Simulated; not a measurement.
# O on Ag(111): change of the work function, part 4 of 4

How does O on the fcc site change the work function of Ag(111) as the layer fills?

Plane-wave DFT, PBE, built-in PAW.

So far, work function, upper face (eV): step 2 (the clean slab) 4.47; step 3 (37 atoms, coverage 0.111 ML, cell 3x3) 5.05; step 4 (17 atoms, coverage 0.25 ML, cell 2x2) 5.71.

## 5. Adsorbate added, k-mesh 6×6×1, coverage 0.5 ML (continued)

Relaxation path:

```tsv
step	energy less that of the first step (eV)	largest force component (eV/Å)
1	0.0000	0.8234
2	-0.1553	0.5804
3	-0.2300	0.0944
4	-0.2390	0.0527
5	-0.2411	0.0195
```

The run keeps the 4 symmetry operations that it works with, so distortions that break them were not tested.

The atoms that moved most (Å):

```tsv
atom	dx	dy	dz	length
Ag12	0.000	-0.132	0.110	0.172
Ag4	0.000	-0.132	0.110	0.172
O18	0.000	0.052	-0.149	0.158
O17	0.000	0.052	-0.149	0.158
Ag8	0.000	0.034	-0.063	0.071
Ag16	0.000	0.034	-0.063	0.071
Ag15	0.000	0.009	0.046	0.047
Ag7	0.000	0.009	0.046	0.047
```

The relaxed structure:

```xyz
18
Lattice="5.7841 0.0000 0.0000 2.8921 5.0092 0.0000 0.0000 0.0000 26.5524" Properties=species:S:1:pos:R:3
Ag    0.0000    0.0000    9.0000
Ag    1.4460    0.8349   11.3614
Ag    2.8921    1.6666   13.7293
Ag    0.0000   -0.1321   16.2711
Ag    1.4460    2.5046    9.0000
Ag    2.8921    3.3395   11.3614
Ag    4.3381    4.1831   13.7957
Ag    1.4460    2.5384   16.0983
Ag    2.8921    0.0000    9.0000
Ag    4.3381    0.8349   11.3614
Ag    5.7841    1.6666   13.7293
Ag    2.8921   -0.1321   16.2711
Ag    4.3381    2.5046    9.0000
Ag    5.7841    3.3395   11.3614
Ag    7.2302    4.1831   13.7957
Ag    4.3381    2.5384   16.0983
O     1.4460    0.8873   17.4036
O     4.3381    0.8873   17.4036
```

The density of states has structure finer than the step of the table below, so its rows give means over 0.5 eV, whole bins alone (the curve runs from -8 to 1.98 eV). Peaks (eV: height): -5.02: 74.0, -4.60: 77.0, -4.36: 67.8, -4.30: 82.9, -3.07: 67.4, -2.98: 72.4, -2.86: 67.7.

Table of density of states by energy, zero at the Fermi level; means over each step:

energy (eV), density of states (states/eV a cell) and a bar:
```
     -7.5        0.0 
     -7.0        1.0 #
     -6.5        1.8 #
     -6.0       27.7 ###############
     -5.5       45.2 #########################
     -5.0       42.5 #######################
     -4.5       54.8 ##############################
     -4.0       46.3 #########################
     -3.5       52.0 ############################
     -3.0       52.5 #############################
     -2.5        6.1 ###
     -2.0        7.2 ####
     -1.5        8.4 #####
     -1.0        8.2 ####
     -0.5        4.8 ###
      0.0        9.0 #####
      0.5        3.8 ##
      1.0        5.6 ###
      1.5        5.8 ###
```

The relaxation took 5 steps and lowered the energy by 0.24 eV; the largest force on the free atoms ends at 0.020 eV/Å.

The covered face has 6.76 eV, +2.29 eV against the clean one; the bare back face has moved by +0.07 eV, a measure of how thin the slab is.

## 6. Adsorbate added, k-mesh 12×12×1, coverage 1 ML

System of this step: Ag4O (O/Ag(111)). The cell holds 5 atoms: 4 Ag and 1 O. Its edges and angles: a = 2.892 Å, b = 2.892 Å, c = 26.552 Å, α = 90.0°, β = 90.0°, γ = 60.0°. Vacuum lies along c.

Another coverage, to see how the dipoles act on each other as their distance changes.

The input, input.yaml:

```yaml
crystal:
  lattice:
    - [2.8920667351, 0.0, 0.0]
    - [1.4460333675, 2.504603262, 0.0]
    - [0.0, 0.0, 26.552361755]
  atoms:
    - { symbol: Ag, position: [0.0, 0.0, 0.3389528993] }
    - { symbol: Ag, position: [0.3333333333, 0.3333333333, 0.4278851993] }
    - { symbol: Ag, position: [0.6666666667, 0.6666666667, 0.5178463277] }
    - { symbol: Ag, position: [0.0, 0.0, 0.6086555091] }
    - { symbol: O, position: [0.3333333333, 0.3333333333, 0.6610471007] }
kpoints:
  mp_grid: { grid: [12, 12, 1] }
hamiltonian:
  xc: pbe
scf:
  occupations: { method: fermi_dirac, width: 0.1 }
  convergence: { dr2_threshold: 1.0e-08 }
efield:
  axis: 3
  dipole_correction: true
  ramp_position: 0.97
  ramp_width: 0.06
relax:
  f_tol: 0.02
  max_steps: 60
  constraints: [{ sites: [0, 1] }]
output:
  write_potential: true
  write_density: true
  volumetric_format: npy
```

Started as:

```
dft run input.yaml --threads 8 --pin off --max-ram 16384MiB --backend cpu --events-out ev --progress --plain --runs-dir out
```

Numbers of over 12 decimals in the logs are rounded to 6 here.

What it wrote:

```text
[...]
Crystal: 5 atoms, lattice volume = 192.331 Å³
Basis set: ecut = 420 eV, 3749 PW (Γ), exchange–correlation on 40×40×360 points (8 copies of the dense FFT grid, shifted against one another)
Bands: 50, of which v1, the nominal top of the filled ones, is band 41 counted from 1 (40 counted from 0)
Symmetry: 6 space group operations
[...]
F+E_penalty+E_count = -30925.37903827 eV   max|allowed force component| = 2.060e-3 eV/Å
  atoms:
[...]
- { symbol: Ag, position: [0.333333, 0.333333, 0.4278851993] }
    - { symbol: Ag, position: [0.666667, 0.666667, 0.518452] }
    - { symbol: Ag, position: [-1.494699763245441e-17, -1.478884833603216e-17, 0.608387] }
    - { symbol: O, position: [0.333333, 0.333333, 0.657852] }
[key lines of the parts left out:]
SCF converged after 8 iterations
Free energy (F): -30925.379038 eV
Fermi energy:    2.417443 eV
Dipole field:    D = -0.146500 V/Å  (p = -0.155714 e·Å, saw-weighted, corrected)
Work function:   Φ+ = 8.3238 eV   Φ− = 4.4339 eV
```

Wall time 8.4 s (8 threads of Arm Neoverse V2, shared host); peak memory 0.74 GiB; 62 s of CPU time.

The steps of the relaxation:

```tsv
step	energy less that of the first step (eV)	largest force component (eV/Å)
1	0.0000	0.5281
2	-0.0148	0.3696
3	-0.0225	0.0407
4	-0.0226	0.0021
```

The run keeps the 6 symmetry operations that it works with, so distortions that break them were not tested.

The atoms that moved most (Å):

```tsv
atom	dx	dy	dz	length
O5	0.000	0.000	-0.085	0.085
Ag3	0.000	0.000	0.016	0.016
Ag4	0.000	0.000	-0.007	0.007
```

The relaxed structure:

```
Ag O
1.0
     2.89207    0.00000    0.00000
     1.44603    2.50460    0.00000
     0.00000    0.00000   26.55236
Ag O
4 1
Direct
  0.00000 0.00000 0.33895
  0.33333 0.33333 0.42789
  0.66667 0.66667 0.51845
  0.00000 0.00000 0.60839
  0.33333 0.33333 0.65785
```

The relaxation took 4 steps and lowered the energy by 0.023 eV; the largest force on the free atoms ends at 0.0021 eV/Å.

The covered face has 8.32 eV, +3.85 eV against the clean one; the bare back face has moved by -0.02 eV, a measure of how thin the slab is.

## 7. Work function against coverage

This step: plane-wave DFT, PBE, built-in PAW; work function against coverage.

The runs are now put side by side.

This step gave:

```
work function of the clean face     : 4.469 eV
largest change of the work function : 3.854 eV
```

The work function of the covered face by coverage:

```tsv
coverage (adsorbates/nm²)	work function of the covered face (eV)
0.00	4.47
1.53	5.05
3.45	5.71
6.90	6.76
13.81	8.32
```

The dipole per adsorbate comes from the change of the cell's dipole. Coverage, by row:

```tsv
coverage (1/nm²)	coverage (ML)	work function (eV)	change (eV)	dipole per adsorbate, positive end outwards (debye)	mean height of the added atoms over the highest substrate atom (Å)
1.534	0.1111	5.05	0.5805	-0.93	1.219
3.451	0.25	5.713	1.244	-0.924	1.235
6.903	0.5	6.756	2.286	-0.853	1.133
13.81	1	8.324	3.854	-0.744	1.313
```

## 8. Results

* work function of the clean face: 4.47 eV
* work function at 0.11 ML: 5.05 eV
* work function at 0.25 ML: 5.71 eV
* work function at 0.5 ML: 6.76 eV
* work function at 1 ML: 8.32 eV
* dipole per adsorbate at 0.11 ML, positive end outwards: -0.93 D

**Reading.** O raises the work function of Ag(111) at the lowest coverage, by 0.58 eV: the adsorbate layer has its negative end outwards. The slab has 4 layers, at the tabulated experimental lattice constant, one starting site was run, and quantum-size effects of a slab this thin can reach one or two tenths of an eV.

[Logs are printed without paths, hosts, clocks, repeated set-up lines and the standing remarks that a program may print on its own settings, such as how far it seeks lower states.]

[Hosts, paths, dates, database ids (printed as entryN), source tags and the programs' standing remarks are cut or masked in the printed files.]

[Maps of the electrostatic potential energy from the program leave out the sawtooth potential of an applied field or a dipole correction, so their vacuum need not be flat; planar profiles and work functions include it.]

[The density of states shown here was stored with 400 of the rows of the run's finer table, so its peaks can read low, often by over a quarter, or be missed, and its means over a window can be off by a tenth or more.]
